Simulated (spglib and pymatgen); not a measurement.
```cif
data_Ge4O16Sr8
_chemical_formula_sum 'Sr8 Ge4 O16'
_space_group_name_H-M_alt 'P21/c'
_space_group_IT_number 14
_space_group_name_Hall '-P 2ybc'
_cell_length_a 5.84894
_cell_length_b 7.22580
_cell_length_c 11.10986
_cell_angle_alpha 90.000
_cell_angle_beta 116.973
_cell_angle_gamma 90.000
loop_
_atom_site_label
_atom_site_type_symbol
_atom_site_symmetry_multiplicity
_atom_site_Wyckoff_symbol
_atom_site_fract_x
_atom_site_fract_y
_atom_site_fract_z
_atom_site_occupancy
Sr1 Sr 4 e 0.29952 0.15297 0.07099 1
Sr2 Sr 4 e 0.01962 0.99700 0.30029 1
Ge1 Ge 4 e 0.34724 0.71672 0.08245 1
O1 O 4 e 0.27615 0.48187 0.06088 1
O2 O 4 e 0.73555 0.16992 0.07425 1
O3 O 4 e 0.14377 0.82959 0.13870 1
O4 O 4 e 0.32628 0.25257 0.30746 1
```

With the formal charges Sr +2, Ge +4, O -2, give the electrostatic site potentials and the Ewald energy per formula unit.

Ewald energy -222.65 eV per Sr2GeO4 (-21482 kJ/mol). Potentials: Sr (4e at 0.300, 0.153, 0.071) -19.02 V, Sr (4e at 0.020, 0.997, 0.300) -20.84 V, Ge (4e) -44.33 V, O (4e at 0.276, 0.482, 0.061) 23.95 V, O (4e at 0.736, 0.170, 0.074) 23.42 V, O (4e at 0.144, 0.830, 0.139) 23.25 V, O (4e at 0.326, 0.253, 0.307) 23.50 V (zero of potential: the cell average). This is the point-charge term alone, without repulsion, polarisation or covalency.

Coordinates from mp-542085 of the Materials Project (computed, not measured). Worked out with spglib and pymatgen to 0.01 Å.
